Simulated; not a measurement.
# Vibrations of species on Ru(0001), part 2 of 2

Aim: bond lengths and vibrational modes of species bound on Ru(0001).

DFT PBE, scalar-relativistic, plane waves, PAW; PAW set soft_1.

So far. Step 4 (Modes of the chosen sites: N at the hcp hollow site, 1 …): The highest mode of the block lies at 524.6 cm⁻¹; the acoustic sum rule moved it by 0.0 cm⁻¹. Step 5 (Relaxation in the fixed cell: N at the hcp hollow site …): The largest force component left on a free atom is 0.75 meV/Å.

## 6. Modes of the chosen sites: N at the hcp hollow site, 0.5 monolayer

Only 3 sites are displaced (2 Ru and 1 N), with their periodic images, and all others stay at rest. This gives the modes that are localised on these sites for less work than the whole matrix.

File input.yaml:

```yaml
crystal:
  lattice:
    - [5.4426489299, 4.511e-07, 0.0]
    - [1.3606624277, 2.3567364569, 0.0]
    - [0.0, 0.0, 39.3317508552]
  atoms:
    - { symbol: Ru, position: [0.833333, 0.666667, 0.1907782472] }
    - { symbol: Ru, position: [0.333333, 0.666667, 0.1907782472] }
    - { symbol: Ru, position: [0.0, 0.0, 0.2453410748] }
    - { symbol: Ru, position: [0.5, 0.0, 0.2453410748] }
    - { symbol: Ru, position: [0.8310381237, 0.6689618763, 0.3000906426] }
    - { symbol: Ru, position: [0.3378407988, 0.6621592012, 0.2997866734] }
    - { symbol: Ru, position: [-0.0154148442, 0.0154148442, 0.3539128781] }
    - { symbol: Ru, position: [0.5024950872, -0.0024950872, 0.3559717197] }
    - { symbol: "N", position: [0.3076849104, 0.6923150896, 0.3824027428] }
  periodic: [true, true, false]
kpoints:
  mp_grid: { grid: [6, 12, 1] }
hamiltonian:
  xc: pbe
  pseudopotentials: { kind: paw, paw: { folder: soft_1 } }
scf:
  occupations: { method: methfessel_paxton, width: 0.15 }
output:
  eigenvalues: true
phonons:
  method: fd
  supercell: [1, 1, 1]
  displaced_sites: [6, 7, 8]
  rigid_motions: translations
```

Command:

```bash
> dft run input.yaml --threads 8 --pin off --max-ram 20480MiB --backend cpu --events-out ev --progress --plain --runs-dir out
```

Numbers of over 12 decimals in the logs are rounded to 6 here.

What it wrote:

```text
[...]
Crystal: 9 atoms, lattice volume = 504.504 Å³
Basis set: ecut = 420 eV, 9861 PW (Γ), exchange–correlation on 80×40×540 points (8 copies of the dense FFT grid, shifted against one another)
Bands: 80, of which v1, the nominal top of the filled ones, is band 67 counted from 1 (66 counted from 0)
Symmetry: 2 space group operations
k-points: 25 of 72 (time reversal used)
[...]
force constants formed among 3 of 9 sites (Ru 6, Ru 7, N 8); the other 6 at rest. The modes move the named sites alone.
[...]
transpose residual: 1.1e-4 eV/Å²
[...]
unstable modes among the named sites: 0
  frequencies as built, with no sum rule (cm⁻¹): 82.71 83.19 134.93 176.66 181.02 257.53 456.57 512.60 593.53
  zero-point energy: 0.153663 eV/cell   skipped modes (ω ≤ 0): 0
[...]
[key lines of the parts left out:]
SCF converged after 15 iterations
Free energy (F): -47410.033377 eV
Fermi energy:    -5.445498 eV
```

Wall time 7.2 min (8 threads of Arm Neoverse N1, shared host); peak memory 2.6 GiB; 56 min of CPU time.

The other atoms of the cell are at rest; shares are of the kinetic energy, a minus sign marks an imaginary mode, and where like sites share a mode the one named is one choice of several. Modes of the displaced sites:

| mode | frequency (cm⁻¹) | share of Ru (%) | share of N (%) | site with the largest share | its share (%) |
| --- | --- | --- | --- | --- | --- |
| 1 | 82.7 | 90 | 10 | Ru8 | 63 |
| 2 | 83.2 | 93 | 7 | Ru7 | 50 |
| 3 | 134.9 | 94 | 6 | Ru8 | 79 |
| 4 | 176.7 | 97 | 3 | Ru7 | 81 |
| 5 | 181.0 | 98 | 2 | Ru7 | 73 |
| 6 | 257.5 | 94 | 6 | Ru8 | 51 |
| 7 | 456.6 | 12 | 88 | N9 | 88 |
| 8 | 512.6 | 11 | 89 | N9 | 89 |
| 9 | 593.5 | 11 | 89 | N9 | 89 |

The same force constants with another mass on the added atoms, against the natural mean mass; listed are the real modes with at least half of their motion on these atoms, followed through small steps of mass, less those that pass through avoided crossings, where the squared overlap of new and old mass-weighted patterns is under 0.8. Modes after a change of mass:

| substitution | mode | frequency (cm⁻¹) | after (cm⁻¹) | ratio |
| --- | --- | --- | --- | --- |
| 15N | 7 | 456.6 | 443.1 | 1.03 |
| 15N | 8 | 512.6 | 497.3 | 1.031 |
| 15N | 9 | 593.5 | 575.8 | 1.031 |

The highest mode of the block lies at 593.5 cm⁻¹; the acoustic sum rule moved it by 0.0 cm⁻¹.

## 7. Relaxation in the fixed cell: N at the hcp hollow site, 0.25 monolayer

The slab carries N at the hcp hollow site, 0.25 monolayer. The typed slab is scaled evenly to the volume of the relaxed bulk, at the typed c/a. The lowest layers are held, and the other atoms relax. The program lengthens the typed cell of 22.8 Å along the normal to 39.3 Å, as its cut-off of the electrostatics needs, and moves no atom.

System of this step: N at the hcp hollow site, 0.25 monolayer on Ru(0001). The cell holds 17 atoms: 16 Ru and 1 N. Its edges and angles: a = 5.443 Å, b = 5.443 Å, c = 39.332 Å, α = 90.0°, β = 90.0°, γ = 60.0°. It derives from Ru. Vacuum lies along c.

File input.yaml:

```yaml
crystal:
  lattice:
    - [5.4426481486, 0.0, 0.0]
    - [2.7213240743, 4.7134733648, 0.0]
    - [0.0, 0.0, 22.7731603988]
  atoms:
    - { symbol: Ru, position: [0.833333, 0.333333, 0.329495] }
    - { symbol: Ru, position: [0.333333, 0.333333, 0.329495] }
    - { symbol: Ru, position: [0.833333, 0.833333, 0.329495] }
    - { symbol: Ru, position: [0.333333, 0.833333, 0.329495] }
    - { symbol: Ru, position: [0.0, 0.0, 0.423731] }
    - { symbol: Ru, position: [0.5, 0.0, 0.423731] }
    - { symbol: Ru, position: [0.0, 0.5, 0.423731] }
    - { symbol: Ru, position: [0.5, 0.5, 0.423731] }
    - { symbol: Ru, position: [0.833333, 0.333333, 0.517967] }
    - { symbol: Ru, position: [0.333333, 0.333333, 0.517967] }
    - { symbol: Ru, position: [0.833333, 0.833333, 0.517967] }
    - { symbol: Ru, position: [0.333333, 0.833333, 0.517967] }
    - { symbol: Ru, position: [0.0, 0.0, 0.612202] }
    - { symbol: Ru, position: [0.5, 0.0, 0.612202] }
    - { symbol: Ru, position: [0.0, 0.5, 0.612202] }
    - { symbol: Ru, position: [0.5, 0.5, 0.612202] }
    - { symbol: "N", position: [0.333333, 0.333333, 0.670505] }
  periodic: [true, true, false]
kpoints:
  mp_grid: { grid: [6, 6, 1] }
hamiltonian:
  xc: pbe
  pseudopotentials: { kind: paw, paw: { folder: soft_1 } }
scf:
  occupations: { method: methfessel_paxton, width: 0.15 }
output:
  forces: true
  eigenvalues: true
relax:
  adjacent_minimum: "off"
  f_tol: 0.003
  max_steps: 120
  constraints: [{ sites: [0, 1, 2, 3, 4, 5, 6, 7] }]
```

What it wrote:

```text
[...]
Crystal: 17 atoms, lattice volume = 1009.008 Å³
Basis set: ecut = 420 eV, 19637 PW (Γ), exchange–correlation on 80×80×540 points (8 copies of the dense FFT grid, shifted against one another)
Bands: 157, of which v1, the nominal top of the filled ones, is band 131 counted from 1 (130 counted from 0)
Symmetry: 6 space group operations
[...]
k-points: 7 of 36 (time reversal used)
[...]
- { symbol: Ru, position: [5.551115123125783e-17, 0.5, 0.245341] }
    - { symbol: Ru, position: [0.5, 0.5, 0.245341] }
[...]
- { symbol: Ru, position: [5.752485540429332e-19, 4.136128055891753e-17, 0.352150] }
    - { symbol: Ru, position: [0.506850, -0.013699, 0.354320] }
    - { symbol: Ru, position: [-0.013699, 0.506850, 0.354320] }
    - { symbol: Ru, position: [0.506850, 0.506850, 0.354320] }
    - { symbol: N, position: [0.333333, 0.333333, 0.380355] }
[key lines of the parts left out:]
SCF converged after 7 iterations
Free energy (F): -94436.037015 eV
Fermi energy:    -5.137553 eV
```

The job ended after 3.4 min (8 threads; peak memory 4.2 GiB; 27 min of CPU time).

Relaxation path:

| step | energy less that of the first step (eV) | largest force component (eV/Å) |
| --- | --- | --- |
| 1 | 0.0000 | 3.0612 |
| 2 | -0.4932 | 1.5998 |
| 3 | -0.5889 | 0.3888 |
| 4 | -0.6097 | 0.0296 |
| 5 | -0.6098 | 0.0051 |
| 6 | -0.6099 | 0.0005 |

Forces are held to the 6 operations that the run works with; a distortion that breaks them can't arise in this run.

The atoms that moved most (Å):

| atom | dx | dy | dz | length |
| --- | --- | --- | --- | --- |
| N17 | 0.000 | 0.000 | -0.310 | 0.310 |
| Ru13 | 0.000 | 0.000 | -0.091 | 0.091 |
| Ru16 | 0.056 | 0.032 | -0.006 | 0.065 |
| Ru14 | 0.000 | -0.065 | -0.006 | 0.065 |
| Ru15 | -0.056 | 0.032 | -0.006 | 0.065 |
| Ru10 | 0.000 | 0.000 | -0.045 | 0.045 |
| Ru9 | 0.000 | 0.017 | 0.030 | 0.034 |
| Ru12 | 0.014 | -0.008 | 0.030 | 0.034 |

Final coordinates:

```
Ru N
1.0
     5.44265    0.00000    0.00000
     2.72132    4.71347    0.00000
     0.00000    0.00000   39.33175
Ru N
16 1
Direct
  0.83333 0.33333 0.19078
  0.33333 0.33333 0.19078
  0.83333 0.83333 0.19078
  0.33333 0.83333 0.19078
  0.00000 0.00000 0.24534
  0.50000 0.00000 0.24534
  0.00000 0.50000 0.24534
  0.50000 0.50000 0.24534
  0.83156 0.33687 0.30066
  0.33333 0.33333 0.29876
  0.83156 0.83156 0.30066
  0.33687 0.83156 0.30066
  0.00000 0.00000 0.35215
  0.50685 0.98630 0.35432
  0.98630 0.50685 0.35432
  0.50685 0.50685 0.35432
  0.33333 0.33333 0.38035
```

The largest force component left on a free atom is 0.52 meV/Å.

## 8. Modes of the chosen sites: N at the hcp hollow site, 0.25 monolayer

Only 4 sites are displaced (3 Ru and 1 N), with their periodic images, and all others stay at rest. This gives the modes that are localised on these sites for less work than the whole matrix.

File input.yaml:

```yaml
crystal:
  lattice:
    - [5.4426491903, 0.0, 0.0]
    - [2.7213245951, 4.7134724627, 0.0]
    - [0.0, 0.0, 39.3317508552]
  atoms:
    - { symbol: Ru, position: [0.8333333333, 0.3333333333, 0.1907782472] }
    - { symbol: Ru, position: [0.3333333333, 0.3333333333, 0.1907782472] }
    - { symbol: Ru, position: [0.8333333333, 0.8333333333, 0.1907782472] }
    - { symbol: Ru, position: [0.3333333333, 0.8333333333, 0.1907782472] }
    - { symbol: Ru, position: [0.0, 0.0, 0.2453410748] }
    - { symbol: Ru, position: [0.5, 0.0, 0.2453410748] }
    - { symbol: Ru, position: [0.0, 0.5, 0.2453410748] }
    - { symbol: Ru, position: [0.5, 0.5, 0.2453410748] }
    - { symbol: Ru, position: [0.8315639599, 0.3368720802, 0.3006558787] }
    - { symbol: Ru, position: [0.3333333333, 0.3333333333, 0.2987648745] }
    - { symbol: Ru, position: [0.8315639599, 0.8315639599, 0.3006558787] }
    - { symbol: Ru, position: [0.3368720802, 0.8315639599, 0.3006558787] }
    - { symbol: Ru, position: [0.0, 0.0, 0.3521498422] }
    - { symbol: Ru, position: [0.5068496712, -0.0136993424, 0.3543198189] }
    - { symbol: Ru, position: [-0.0136993424, 0.5068496712, 0.3543198189] }
    - { symbol: Ru, position: [0.5068496712, 0.5068496712, 0.3543198189] }
    - { symbol: "N", position: [0.3333333333, 0.3333333333, 0.3803546404] }
  periodic: [true, true, false]
kpoints:
  mp_grid: { grid: [6, 6, 1] }
hamiltonian:
  xc: pbe
  pseudopotentials: { kind: paw, paw: { folder: soft_1 } }
scf:
  occupations: { method: methfessel_paxton, width: 0.15 }
output:
  eigenvalues: true
phonons:
  method: fd
  supercell: [1, 1, 1]
  displaced_sites: [13, 14, 15, 16]
  rigid_motions: translations
```

What it wrote:

```text
[...]
Crystal: 17 atoms, lattice volume = 1009.008 Å³
Basis set: ecut = 420 eV, 19637 PW (Γ), exchange–correlation on 80×80×540 points (8 copies of the dense FFT grid, shifted against one another)
Bands: 157, of which v1, the nominal top of the filled ones, is band 131 counted from 1 (130 counted from 0)
Symmetry: 6 space group operations
k-points: 7 of 36 (time reversal used)
[...]
force constants formed among 4 of 17 sites (Ru 13, Ru 14, Ru 15, N 16); the other 13 at rest. The modes move the named sites alone.
[...]
transpose residual: 7.0e-5 eV/Å²
[...]
unstable modes among the named sites: 0
  frequencies as built, with no sum rule (cm⁻¹): 105.47 105.47 155.79 157.71 176.91 176.91 211.17 211.17 249.26 458.79 458.79 564.91
  zero-point energy: 0.187982 eV/cell   skipped modes (ω ≤ 0): 0
[...]
[key lines of the parts left out:]
SCF converged after 17 iterations
Free energy (F): -94436.037015 eV
Fermi energy:    -5.137543 eV
```

The job ended after 8.7 min (8 threads; peak memory 6.3 GiB).

The other atoms of the cell are at rest; shares are of the kinetic energy, a minus sign marks an imaginary mode, and where like sites share a mode the one named is one choice of several. Modes of the displaced sites:

| mode | frequency (cm⁻¹) | share of Ru (%) | share of N (%) | site with the largest share | its share (%) |
| --- | --- | --- | --- | --- | --- |
| 1 | 105.5 | 94 | 6 | Ru16 | 40 |
| 2 | 105.5 | 94 | 6 | Ru14 | 49 |
| 3 | 155.8 | 96 | 4 | Ru14 | 32 |
| 4 | 157.7 | 100 | 0 | Ru14 | 33 |
| 5 | 176.9 | 97 | 3 | Ru15 | 47 |
| 6 | 176.9 | 97 | 3 | Ru14 | 61 |
| 7 | 211.2 | 99 | 1 | Ru15 | 41 |
| 8 | 211.2 | 99 | 1 | Ru14 | 50 |
| 9 | 249.3 | 94 | 6 | Ru16 | 31 |
| 10 | 458.8 | 11 | 89 | N17 | 89 |
| 11 | 458.8 | 11 | 89 | N17 | 89 |
| 12 | 564.9 | 10 | 90 | N17 | 90 |

The same force constants with another mass on the added atoms, against the natural mean mass; listed are the real modes with at least half of their motion on these atoms, followed through small steps of mass, less those that pass through avoided crossings, where the squared overlap of new and old mass-weighted patterns is under 0.8. Modes after a change of mass:

| substitution | mode | frequency (cm⁻¹) | after (cm⁻¹) | ratio |
| --- | --- | --- | --- | --- |
| 15N | 10 | 458.8 | 445.1 | 1.031 |
| 15N | 11 | 458.8 | 445.1 | 1.031 |
| 15N | 12 | 564.9 | 547.7 | 1.031 |

The highest mode of the block lies at 564.9 cm⁻¹; the acoustic sum rule moved it by 0.0 cm⁻¹.

## 9. All members side by side

The members are set side by side.

The anchoring bond is the shortest distance from the first added atom to the slab, and like atoms elsewhere in the cell can differ; degenerate modes stand as often as they occur. The species side by side:

| species | coverage (monolayer) | anchoring bond | its length (Å) | highest level (cm⁻¹) | second (cm⁻¹) | third (cm⁻¹) |
| --- | --- | --- | --- | --- | --- | --- |
| N at the hcp hollow site | 1 | N-Ru | 1.971 | 524.6 | 425.1 | 425.1 |
| N at the hcp hollow site | 0.5 | N-Ru | 1.891 | 593.5 | 512.6 | 456.6 |
| N at the hcp hollow site | 0.25 | N-Ru | 1.93 | 564.9 | 458.8 | 458.8 |

## 10. Results

| Quantity | Value |
| --- | --- |
| highest mode of the block of 2 sites, N at the hcp hollow site, 1 monolayer | 524.6 cm⁻¹ |
| highest mode of the block of 3 sites, N at the hcp hollow site, 0.5 monolayer | 593.5 cm⁻¹ |
| highest mode of the block of 4 sites, N at the hcp hollow site, 0.25 monolayer | 564.9 cm⁻¹ |

With N at the hcp hollow site, 1 monolayer the highest mode of the block lies at 525 cm⁻¹, 88 % on N and 12 % on Ru. With N at the hcp hollow site, 0.5 monolayer the highest mode of the block lies at 594 cm⁻¹, 89 % on N and 11 % on Ru. With N at the hcp hollow site, 0.25 monolayer the highest mode of the block lies at 565 cm⁻¹, 90 % on N and 10 % on Ru. With all atoms beyond the displaced ones at rest, modes that spread into the slab are only rough; stretches of light atoms, well above the modes of the substrate atoms, are the least affected. Periodic images of the cell move in phase at the zone centre, so coupling to the images is part of these frequencies. These are harmonic frequencies at zero temperature: anharmonic shifts, linewidths and thermal expansion are left out. The runs are without spin polarisation, although the cell has an odd electron count.

[Logs are printed without paths, hosts, clocks, repeated set-up lines and the standing remarks that a program may print on its own settings, such as how far it seeks lower states.]

[Hosts, paths, dates, database ids (printed as entryN), source tags and the programs' standing remarks are cut or masked in the printed files.]
